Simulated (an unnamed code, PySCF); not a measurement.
System: H2N (cation, charge +1), triplet: symmetric bend, bond length relaxed. Scanned: H-N-H angle. Other coordinates (N-H bond length) were minimised at PBE0/def2-TZVP.

Cartesian coordinates as functions of the variables (Å; names that start with a are angles):
```
N  0  0  0
H  r*sin(a/2)  0  r*cos(a/2)
H  -r*sin(a/2)  0  r*cos(a/2)
```

Computed with: MRCISD+Q/cc-pVTZ = FIC MRCISD+Q on CASSCF(6,6)/cc-pVTZ, frozen core in the unnamed code; UKS-B3LYP/LANL2DZ = unrestricted B3LYP/LANL2DZ in PySCF; CASSCF(6,6)/cc-pVTZ (unnamed code); UKS-B3LYP/6-311+G** = unrestricted B3LYP/6-311+G**, spherical d (PySCF 2.14.0); r2SCAN = unrestricted r2SCAN/def2-TZVP in PySCF 2.14.0; CCSD(T)/aug-cc-pVQZ = CCSD(T) on UHF/aug-cc-pVQZ, frozen core (unnamed code).

Energies in mEh, each method relative to its own lowest point.

```tsv
a / °	MRCISD+Q/cc-pVTZ	UKS-B3LYP/LANL2DZ	CASSCF(6,6)/cc-pVTZ	UKS-B3LYP/6-311+G**	r2SCAN	CCSD(T)/aug-cc-pVQZ
180	1.0	0.3	1.6	0.7	0.9	1.0
167	0.5	0.1	1.0	0.4	0.5	0.6
157	0.0	0.0	0.2	0.0	0.0	0.0
147	0.1	0.6	0.0	0.3	0.2	0.1
137	1.8	2.9	1.3	2.2	1.9	1.7
127	6.1	7.7	5.1	6.6	6.0	5.9
117	13.7	16.0	12.2	14.4	13.6	13.5
107	25.5	28.7	23.4	26.2	25.2	25.2
97	42.0	46.5	39.5	42.9	41.6	41.8
87	64.1	70.3	61.1	65.1	63.5	63.8
```

The scan ran from 180.0 to 60.0; beyond the range shown the relaxed coordinates jump or full CI changes its symmetry label.
